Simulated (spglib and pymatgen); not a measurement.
## LaGaO3 structure problem

The cell below is in an arbitrary setting: basis, origin, orientation and order of atoms are not standard.

```cif
data_Ga2La2O6
_chemical_formula_sum 'Ga2 La2 O6'
_space_group_name_H-M_alt 'P 1'
_space_group_IT_number 1
_cell_length_a 9.53726
_cell_length_b 5.59482
_cell_length_c 5.52859
_cell_angle_alpha 90.000
_cell_angle_beta 149.603
_cell_angle_gamma 72.944
loop_
_space_group_symop_operation_xyz
  'x, y, z'
loop_
_atom_site_label
_atom_site_type_symbol
_atom_site_fract_x
_atom_site_fract_y
_atom_site_fract_z
_atom_site_occupancy
Ga1 Ga 0.81905 0.46516 0.74478 1
Ga2 Ga 0.81905 0.96516 0.24478 1
La1 La 0.31905 0.71516 0.49478 1
La2 La 0.31905 0.21516 0.99478 1
O1 O 0.31905 0.78430 0.99478 1
O2 O 0.31905 0.14601 0.49478 1
O3 O 0.88820 0.64601 0.13307 1
O4 O 0.88820 0.71516 0.63307 1
O5 O 0.74991 0.21516 0.85649 1
O6 O 0.74991 0.28430 0.35649 1
```

### Question
Determine the space group and list the independent atoms.

### Answer
Trigonal, point group -3m, Pearson symbol hR10; the primitive cell holds 10 atoms. Sites, in one of the equivalent choices of origin:

Space group R-3c, hexagonal axes (No. 167); a = b = 5.5948 Å, c = 13.4604 Å, α = β = 90.00°, γ = 120.00°

```tsv
atom	site	symmetry	x	y	z
La	6a	32	0.0000	0.0000	0.2500
Ga	6b	-3.	0.0000	0.0000	0.0000
O	18e	.2	0.4309	0.4309	0.2500
```

Structure: Materials Project mp-3336, relaxed with DFT. Analysis: spglib and pymatgen, 0.01 Å.
